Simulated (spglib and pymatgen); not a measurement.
# YbMg$_{2}$Cu$_{9}$: one structure

The cell below is in an arbitrary setting: basis, origin, orientation and order of atoms are not standard.

```yaml
crystal:
  lattice:
    - [9.10220, -14.25724, -0.90795]
    - [10.93091, -10.01905, -8.19005]
    - [12.12310, -11.29278, -3.52799]
  atoms:
    - { symbol: Cu, position: [0.37056, 0.83599, 0.10860] }
    - { symbol: Cu, position: [0.78723, 0.91933, 0.35860] }
    - { symbol: Cu, position: [0.91514, 0.54873, 0.22769] }
    - { symbol: Cu, position: [0.33046, 0.62773, 0.98053] }
    - { symbol: Cu, position: [0.07882, 0.37609, 0.73666] }
    - { symbol: Cu, position: [0.41066, 0.04425, 0.23666] }
    - { symbol: Cu, position: [0.82598, 0.62773, 0.48502] }
    - { symbol: Cu, position: [0.91514, 0.04425, 0.73218] }
    - { symbol: Cu, position: [0.87056, 0.33599, 0.60860] }
    - { symbol: Cu, position: [0.15782, 0.79141, 0.48950] }
    - { symbol: Cu, position: [0.66230, 0.29589, 0.48053] }
    - { symbol: Cu, position: [0.58330, 0.88057, 0.72769] }
    - { symbol: Cu, position: [0.66230, 0.79141, 0.98502] }
    - { symbol: Cu, position: [0.07882, 0.88057, 0.23218] }
    - { symbol: Cu, position: [0.82598, 0.12325, 0.98950] }
    - { symbol: Cu, position: [0.62056, 0.08599, 0.85860] }
    - { symbol: Cu, position: [0.95389, 0.75266, 0.85860] }
    - { symbol: Cu, position: [0.12056, 0.58599, 0.35860] }
    - { symbol: Mg, position: [0.06997, 0.20207, 0.07586] }
    - { symbol: Mg, position: [0.50449, 0.63659, 0.64134] }
    - { symbol: Mg, position: [0.67115, 0.46992, 0.14134] }
    - { symbol: Mg, position: [0.23663, 0.03540, 0.57586] }
    - { symbol: Yb, position: [0.28723, 0.41933, 0.85860] }
    - { symbol: Yb, position: [0.45389, 0.25266, 0.35860] }
```

Problem. Determine the space group and list the independent atoms.

Solution. Hexagonal, point group 6/mmm, Pearson symbol hP24; the primitive cell holds 24 atoms. Sites, in one of the equivalent choices of origin:

Space group P6₃/mmc (No. 194); a = b = 4.978 Å, c = 16.192 Å, α = β = 90.00°, γ = 120.00°

```csv
atom,site,symmetry,x,y,z
Yb,2d,-6m2,0.6667,0.3333,0.2500
Mg,4f,3m.,0.6667,0.3333,0.0327
Cu,2c,-6m2,0.3333,0.6667,0.2500
Cu,12k,.m.,0.1682,0.3363,0.1236
Cu,2b,-6m2,0.0000,0.0000,0.2500
Cu,2a,-3m.,0.0000,0.0000,0.0000
```

Coordinates from mp-13227 of the Materials Project (computed, not measured). (spglib and pymatgen; tolerance 0.01 Å.)
